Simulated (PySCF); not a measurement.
Isomers of H6O2Si3. Isolated molecules, 0 K electronic values unless said otherwise. One relaxed conformer stands for each flexible species; it need not be the lowest. Strings in code marks are SMILES.

These are PySCF with PBE-D3(BJ)/def2-TZVP // B3LYP-D3(BJ)/def2-TZVP values and carry that method's errors. All candidates: neutral, multiplicity 1. Excitations are Tamm–Dancoff values on a coarser integration grid. The basis has no diffuse functions, so Rydberg states are missing or too high.

| Item | Value |
|---|---|
| S1 excitation (TDA) | 2.82 eV |
| HOMO | -5.90 eV |
| HOMO–LUMO gap | 2.61 eV |

**Question.** Which member has these values?
A) `O[Si@@H]1O[SiH2][SiH2]1` (H–O–Si–Si torsion 179°)
B) `O=[Si]([SiH3])[SiH2]O` (Si–Si–Si–O torsion 1°, Si–Si–O–H torsion -179°)
C) `O[Si@@]1([SiH3])O[SiH2]1` (H–O–Si–Si torsion 178°)
D) `O[SiH2][Si@@H]1O[SiH2]1` (H–O–Si–Si torsion 178°, O–Si–Si–Si torsion -139°)

**Answer.** B, `O=[Si]([SiH3])[SiH2]O` (Si–Si–Si–O torsion 1°, Si–Si–O–H torsion -179°). The others give `O[SiH2][Si@@H]1O[SiH2]1` (H–O–Si–Si torsion 178°, O–Si–Si–Si torsion -139°): 4.40 eV, -5.77 eV, 3.70 eV; `O[Si@@H]1O[SiH2][SiH2]1` (H–O–Si–Si torsion 179°): 5.03 eV, -6.28 eV, 4.79 eV; `O[Si@@]1([SiH3])O[SiH2]1` (H–O–Si–Si torsion 178°): 4.52 eV, -5.55 eV, 3.82 eV
